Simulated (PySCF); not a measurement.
Gas-phase reaction: 3 GeH₂F₂ + 2 HF = Ge₃H₈ + 4 F₂

Computed with PySCF and rigid-rotor harmonic-oscillator thermochemistry at 1 bar. † marks an energy on the PBE0/def2-TZVP geometry and frequencies; other levels use their own. MP2 and CCSD(T) freeze the core. All species are closed-shell singlets. Ge: all electrons, no relativistic terms. GeH₂F₂: computed as isolated molecules; such fragments, hydroxides, amides, oligomers or adducts are transient or little studied in the gas. MP2 isn't extrapolated to the basis-set limit; its ΔH°(298 K) is 2488.1 kJ in def2-SVP and 2564.6 kJ in def2-TZVPP. CCSD(T) isn't extrapolated to the basis-set limit. The harmonic model lacks anharmonicity and excited electronic states, which grow with temperature; levels with a mode under 35 cm⁻¹ are left out. Internal rotation in Ge₃H₈ is treated as a harmonic vibration of one conformer, which makes the entropy rough.

```csv
level,"ΔE electronic, kJ","ΔH°(298 K), kJ","ΔS°(298 K), J/K","ΔG°(800 K), kJ"
BLYP/def2-TZVP†,2308,2289,15,2276
CCSD(T)/def2-SVP†,2367,2349,15,2335
MP2/def2-SVP†,2507,2488,15,2474
MP2/def2-TZVPP†,2583,2565,15,2551
PBE/def2-SVP,2206,2187,17,2171
ωB97M-V/def2-TZVP†,2426,2408,15,2394
```
ΔH° is lowest at PBE/def2-SVP and highest at MP2/def2-TZVPP†. No reference value is set beside these.
